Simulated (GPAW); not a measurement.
Input and output of a relaxation of the atoms for WSi2 (I4mm, 3 atoms in the cell) (GPAW).

Method of the run: PBE, GPAW PAW datasets PBE (gpaw-data 1.0.1) (plane waves; GPAW).

The change in words: one atom moved by 0.15 angstrom; convergence.density: default → 1e-05 e/electron; optimizer: default → BFGS; fmax: default → 0.05 eV/Å. Reference geometry:
```
WSi2
1.0
   -1.60018     1.60018     3.90326
    1.60018    -1.60018     3.90326
    1.60018     1.60018    -3.90326
Si W
2 1
Direct
  0.66500   0.66500   0.00000
  0.33500   0.33500   0.00000
  0.00000   0.00000   0.00000
```

Reference input (self-consistent single point, DFT PBE, plane waves, GPAW PAW datasets PBE (gpaw-data 1.0.1)): mode = pw; ecut = 550 eV; xc = PBE; kpts = 7 7 7; mesh shift (steps) = 0 0 0; occupations.name = methfessel-paxton; occupations.width = 0.1 eV; occupations.order = 0; nbands = -11; symmetry.symmorphic = false; symmetry.tolerance = 0.0005; maxiter = 150. This run's input differs from it in these lines:

```diff
@@ -1,2 +1,3 @@
 from ase import Atoms
+from ase.optimize import BFGS
 from ase.units import GPa
@@ -8,3 +9,3 @@
                     [1.600185, 1.600185, -3.903255]],
-              positions=[[0.000000, -0.000000, 5.191329],
+              positions=[[-0.000000, 0.000000, 5.341331],
                          [0.000000, -0.000000, 2.615181],
@@ -18,2 +19,3 @@
             nbands=-11,
+            convergence={'density': 1e-05},
             symmetry={'symmorphic': False, 'tolerance': 0.0005},
@@ -23,2 +25,8 @@
 atoms.calc = calc
+
+opt = BFGS(atoms, logfile='-')
+converged = opt.run(fmax=0.05, steps=40)
+print('Relaxation converged:', converged)
+print('Cell:', atoms.cell.cellpar().round(4))
+print(atoms.get_scaled_positions().round(5))
```

The program printed (abridged):

```
     iter     time        total  log10-change:
                         energy   eigst   dens
iter:   1 --:--:--   -23.238915
iter:   2 --:--:--   -23.248409   -1.63  -1.18
iter:   3 --:--:--   -23.414835   -1.54  -1.20
iter:   4 --:--:--   -23.374326   -4.07  -1.57
iter:   5 --:--:--   -23.204436   -2.22  -1.62
iter:   6 --:--:--   -23.206549   -4.35  -2.20
iter:   7 --:--:--   -23.204900c  -4.10  -2.29
iter:   8 --:--:--   -23.203639c  -4.78  -2.63
iter:   9 --:--:--   -23.202990c  -4.44  -2.79
iter:  10 --:--:--   -23.202983c  -5.72  -3.36
iter:  11 --:--:--   -23.202962c  -6.10  -3.50
iter:  12 --:--:--   -23.202960c  -7.18  -3.85
iter:  13 --:--:--   -23.202959c  -8.41c -4.00
iter:  14 --:--:--   -23.202960c  -7.33  -4.06
iter:  15 --:--:--   -23.202960c  -9.23c -4.33
iter:  16 --:--:--   -23.202961c  -8.53c -4.38
iter:  17 --:--:--   -23.202961c  -9.12c -4.38
iter:  18 --:--:--   -23.202962c  -8.44c -4.41
iter:  19 --:--:--   -23.202962c  -9.32c -4.54
iter:  20 --:--:--   -23.202961c  -9.20c -4.60
iter:  21 --:--:--   -23.202961c  -8.49c -4.66
iter:  22 --:--:--   -23.202961c  -9.98c -4.88
iter:  23 --:--:--   -23.202961c  -9.61c -4.91
iter:  24 --:--:--   -23.202961c  -9.68c -5.05c
Converged after 24 iterations.

Dipole moment: (-0.000000, 0.000000, 0.491649) |e|*Ang

Energy contributions relative to reference atoms: (reference = -454544.360156)

Kinetic:        +23.852910
Potential:      -19.244748
External:        +0.000000
XC:             -27.728638
Entropy (-ST):   -0.003771
Local:           -0.080599
SIC:             +0.000000
--------------------------
Free energy:    -23.204847
Extrapolated:   -23.202961

Showing only first 2 kpts
 Kpt  Band  Eigenvalues  Occupancy
  0     9      9.78798    2.00000
  0    10     13.71054    0.00000
  0    11     15.36612    0.00000
  0    12     15.43335    0.00000

  1     9     10.76466    2.00000
  1    10     11.53646    2.00000
  1    11     15.28220    0.00000
  1    12     16.70810    0.00000

Fermi level: 12.80282

No gap
   [... lines left out ...]
Atomic positions and initial magnetic moments
Free energy:    -23.284536
Fermi level: 12.78132
No gap
Atomic positions and initial magnetic moments
Free energy:    -23.352591
Fermi level: 12.80288
No gap
Atomic positions and initial magnetic moments
Free energy:    -23.352868
   [... lines left out ...]
BFGS:    4 --:--:--      -23.353044        0.020444
Relaxation converged: True
Cell: [  4.5118   4.5118   4.5118 138.4542 138.4542  60.208 ]
[[0.67209 0.67209 0.     ]
 [0.3406  0.3406  0.     ]
 [0.00652 0.00652 0.     ]]
Energy (eV): -23.352272
Stress tensor:
    -0.041068     0.000000     0.000000
     0.000000    -0.041068     0.000000
     0.000000     0.000000    -0.042148
Stress (GPa, Voigt): [-6.5799 -6.5799 -6.7529  0.      0.      0.    ]
```

The run converged. GPAW prints stress with tension positive. 

Summary of the result:
* **Free energy E − TS (from the program's reference atoms)**: -23.3530 eV
* **Fermi level (on the code's own zero)**: 12.81 eV
* **Pressure**: 6.64 GPa
* **Largest force (vector length)**: 0.020 eV/Å
* **Relaxation steps**: 4

The starting cell has typed, rounded lattice constants, without a prior relaxation at this level. Its lattice was rescaled by up to half a per cent. For this run, on top of that: one atom moved by 0.15 angstrom. Spin polarisation is off. The relaxation keeps the symmetry of its start, so its end need not be a minimum.

Cost on one core of a shared machine: roughly 2 min.
